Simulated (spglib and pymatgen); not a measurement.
Space group P2₁/c (No. 14); a = 5.181 Å, b = 5.559 Å, c = 9.052 Å, α = γ = 90.00°, β = 124.87°

```csv
atom,site,symmetry,x,y,z
Er,4e,1,0.2305,0.0759,0.2512
Ni,2b,-1,0.5000,0.5000,0.5000
Ni,2c,-1,0.0000,0.0000,0.5000
O,4e,1,0.3530,0.4645,0.2450
O,4e,1,0.7494,0.3113,0.0517
O,4e,1,0.1303,0.2983,0.4435
```

**Question.** How many optical modes are there at Γ, of which symmetry, and which show in IR and Raman spectra?

**Answer.** Point group 2/m, 20 atoms in the primitive cell, 60 modes. Γ = 12Ag + 12Bg + 18Au + 18Bu. Acoustic: Au + 2Bu. IR active: 17Au + 16Bu. Raman active: 12Ag + 12Bg. Silent: none. (Labels as in phonopy's character tables, standard setting.)

Coordinates from mp-1189736 of the Materials Project (computed, not measured). Worked out with spglib and pymatgen to 0.01 Å.
